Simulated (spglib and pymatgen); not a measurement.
## Ti$_{2}$Fe: a form to analyse

An unreduced description of a crystal follows.

```
CELL_PARAMETERS angstrom
     -3.66698    -3.83955     5.89586
    -13.10511    -4.13265    -0.16515
      3.99959    -5.24327     4.41151
ATOMIC_POSITIONS crystal
  Fe 0.61777 0.07935 0.19701
  Fe 0.69181 0.50531 0.54893
  Fe 0.96969 0.07935 0.84509
  Fe 0.96969 0.07935 0.19701
  Fe 0.69181 0.50531 0.19701
  Fe 0.39565 0.15339 0.84509
  Fe 0.04373 0.50531 0.19701
  Fe 0.26585 0.43127 0.54893
  Ti 0.39550 0.47758 0.81751
  Ti 0.64550 0.72758 0.81751
  Ti 0.83075 0.29233 0.19701
  Ti 0.26600 0.10708 0.57651
  Ti 0.33075 0.29233 0.19701
  Ti 0.01600 0.85708 0.19701
  Ti 0.01600 0.85708 0.57651
  Ti 0.02500 0.72758 0.81751
  Ti 0.64550 0.72758 0.19701
  Ti 0.33075 0.79233 0.69701
  Ti 0.63650 0.85708 0.57651
  Ti 0.26600 0.10708 0.19701
  Ti 0.77500 0.47758 0.81751
  Ti 0.39550 0.47758 0.19701
  Ti 0.88650 0.10708 0.57651
  Ti 0.33075 0.29233 0.69701
```

Q: What is the symmetry of this crystal? Give space group, standard cell and sites.

A: Cubic, point group m-3m, Pearson symbol cF96; the primitive cell holds 24 atoms. Sites, in one of the equivalent choices of origin:

Space group Fd-3m, origin choice 1 (No. 227); a = b = c = 11.221 Å, α = β = γ = 90.00°

```tsv
atom	site	symmetry	x	y	z
Ti	16c	.-3m	0.1250	0.1250	0.1250
Ti	48f	2.mm	0.0000	0.0000	0.3103
Fe	32e	.3m	0.3380	0.3380	0.3380
```

Coordinates from mp-1192216 of the Materials Project (computed, not measured). Worked out with spglib and pymatgen to 0.01 Å.
